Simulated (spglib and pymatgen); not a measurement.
## Cs$_{2}$PdCl$_{4}$ in Cmcm

Space group Cmcm (No. 63); a = 10.637 Å, b = 10.634 Å, c = 9.326 Å, α = 90.00°, β = 90.00°, γ = 90.00°

```json
[
 {"atom": "Cs", "site": "8g", "symmetry": "..m", "x": "0.2545", "y": "0.2489", "z": "0.2500"},
 {"atom": "Pd", "site": "4a", "symmetry": "2/m..", "x": "0.0000", "y": "0.0000", "z": "0.0000"},
 {"atom": "Cl", "site": "8f", "symmetry": "m..", "x": "0.0000", "y": "0.2183", "z": "0.0060"},
 {"atom": "Cl", "site": "8e", "symmetry": "2..", "x": "0.2183", "y": "0.0000", "z": "0.0000"}
]
```

Q: List all atoms of the conventional cell.

A: 28 atoms, in fractional coordinates:

```
atom       x       y       z
----  ------  ------  ------
Cs    0.2455  0.2511  0.7500
Cs    0.2455  0.7489  0.2500
Cs    0.2545  0.2489  0.2500
Cs    0.2545  0.7511  0.7500
Cs    0.7455  0.2489  0.2500
Cs    0.7455  0.7511  0.7500
Cs    0.7545  0.2511  0.7500
Cs    0.7545  0.7489  0.2500
Pd    0.0000  0.0000  0.0000
Pd    0.0000  0.0000  0.5000
Pd    0.5000  0.5000  0.0000
Pd    0.5000  0.5000  0.5000
Cl    0.0000  0.2183  0.0060
Cl    0.0000  0.2183  0.4940
Cl    0.0000  0.7817  0.5060
Cl    0.0000  0.7817  0.9940
Cl    0.5000  0.2817  0.5060
Cl    0.5000  0.2817  0.9940
Cl    0.5000  0.7183  0.0060
Cl    0.5000  0.7183  0.4940
Cl    0.2183  0.0000  0.0000
Cl    0.2183  0.0000  0.5000
Cl    0.2817  0.5000  0.0000
Cl    0.2817  0.5000  0.5000
Cl    0.7183  0.5000  0.0000
Cl    0.7183  0.5000  0.5000
Cl    0.7817  0.0000  0.0000
Cl    0.7817  0.0000  0.5000
```

Structure: Materials Project mp-30314, relaxed with DFT. Analysis: spglib and pymatgen, 0.01 Å.
